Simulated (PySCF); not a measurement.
Gas-phase reaction: GeH2 + 2 C3H7 (n-propyl) ⇌ CH3GeH3 + 5 CH2

Computed with PySCF (xtb for GFN2) and rigid-rotor harmonic-oscillator thermochemistry at 1 bar. † marks an energy on the PBE0/def2-TZVP geometry and frequencies; other levels use their own. MP2 and CCSD(T) freeze the core. 6-31G* has spherical d functions here. Open shells (unrestricted): C3H7 (n-propyl) (multiplicity 2), CH2 (multiplicity 3); the rest are closed-shell singlets. GFN2 has no spin-polarisation term. Ge: all electrons, no relativistic terms. No R ln 2 is added for the mirror-image form of C3H7 (n-propyl). GeH2: computed as isolated molecules; such fragments, hydroxides, amides, oligomers or adducts are transient or little studied in the gas. MP2 isn't extrapolated to the basis-set limit; its ΔH°(298 K) is 1474.4 kJ in def2-SVP and 1505.2 kJ in def2-TZVPP. CCSD(T) isn't extrapolated to the basis-set limit. The harmonic model lacks anharmonicity and excited electronic states, which grow with temperature; levels with a mode under 35 cm⁻¹ are left out. Internal rotation in C3H7 (n-propyl), CH3GeH3 is treated as a harmonic vibration of one conformer, which makes the entropy rough. Warning, point group unlike the PBE0 one: C3H7 (n-propyl) (GFN2-xTB).

```csv
level,"ΔE electronic, kJ","ΔH°(298 K), kJ","ΔS°(298 K), J/K","ΔG°(1400 K), kJ"
BLYP/def2-TZVP†,1607,1522,449,869
CCSD(T)/def2-SVP†,1554,1468,449,816
GFN2-xTB,2419,2334,433,1702
HF/6-31G*,1093,999,459,329
M06-2X/def2-TZVP†,1588,1502,449,849
MP2/def2-SVP†,1560,1474,449,822
PBE/def2-SVP,1681,1600,452,945
PBE0/def2-QZVP†,1605,1519,449,867
LDA/def2-TZVP†,1895,1809,449,1157
```
ΔH° is lowest at HF/6-31G* and highest at GFN2-xTB. No reference value is set beside these.
